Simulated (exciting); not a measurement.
Two BSE runs for the Mg K edge of MgTlF3, space group Amm2. Run A: exciting, all-electron LAPW+lo, LDA, exchange and screened direct term (singlet BSE), 3×3×3 shifted k points, 25 conduction bands, |G+q| up to 3 bohr⁻¹, full RPA screening with nempty = 50, Lorentzian half width 0.45 eV. Run B differs in one setting: k mesh, kernel cutoff, basis, band set, screening or width.

Energy from the Kohn–Sham onset, core level to the lowest empty state found on the meshes used; one zero for both, scaled to A's maximum:

```csv
E (eV),A,B
-3.0,0.01,0.02
-2.5,0.01,0.03
-2.0,0.01,0.03
-1.5,0.02,0.04
-1.0,0.03,0.05
-0.5,0.05,0.06
0.0,0.09,0.08
0.5,0.09,0.09
1.0,0.08,0.10
1.5,0.08,0.12
2.0,0.09,0.14
2.5,0.11,0.17
3.0,0.15,0.22
3.5,0.27,0.30
4.0,0.72,0.37
4.5,0.87,0.39
5.0,0.40,0.35
5.5,0.27,0.29
6.0,0.25,0.24
6.5,0.19,0.20
7.0,0.13,0.16
7.5,0.09,0.13
8.0,0.08,0.11
8.5,0.06,0.10
9.0,0.06,0.09
9.5,0.06,0.09
10.0,0.08,0.09
10.5,0.10,0.09
11.0,0.10,0.10
11.5,0.11,0.10
12.0,0.10,0.10
12.5,0.09,0.10
13.0,0.11,0.10
13.5,0.12,0.10
14.0,0.13,0.10
14.5,0.11,0.10
15.0,0.09,0.09
15.5,0.09,0.09
16.0,0.08,0.08
16.5,0.08,0.08
17.0,0.07,0.07
17.5,0.07,0.07
18.0,0.05,0.06
18.5,0.05,0.06
```

Q: Which is the likeliest?

The half width (eV) from 0.45 to 1.35. The spectrum differs from run A by 45 % r.m.s. The highest maximum lies at 4.4 eV (0.40), against 4.3 eV (1.00). Only the width of each line changes; the area stays. A table step wider than the lines misses their tops. Other settings could leave a like mark; this is the change that was made.

Measured cost of this study's runs, whether or not they are used above (exciting, LDA, LAPW, MgTlF3, 5 atoms), on shared hosts:

| run | k-mesh | empty bands | hardware | runs | wall time |
| --- | --- | --- | --- | --- | --- |
| SCF | 4×4×4 | – | 4 MPI ranks of Arm Neoverse N1 | 2 | 3.2 to 3.8 min each |
| core-level BSE | 3×3×3 | 25 | 4 MPI ranks of Arm Neoverse N1 | 1 | 8.9 min |
| core-level BSE, from stored matrix elements | 3×3×3 | 25 | 4 threads of Arm Neoverse N1 | 1 | 6 s |

Each time is that of one step. Some steps read the files of earlier runs, which need not all be listed here.

[Banner, clock and machine lines of the logs are left out without a mark of their own.]

[Logs are printed without paths, hosts, clocks, repeated set-up lines and the standing remarks that a program may print on its own settings, such as how far it seeks lower states.]

[Hosts, paths, dates, database ids (printed as entryN), source tags and the programs' standing remarks are cut or masked in the printed files.]
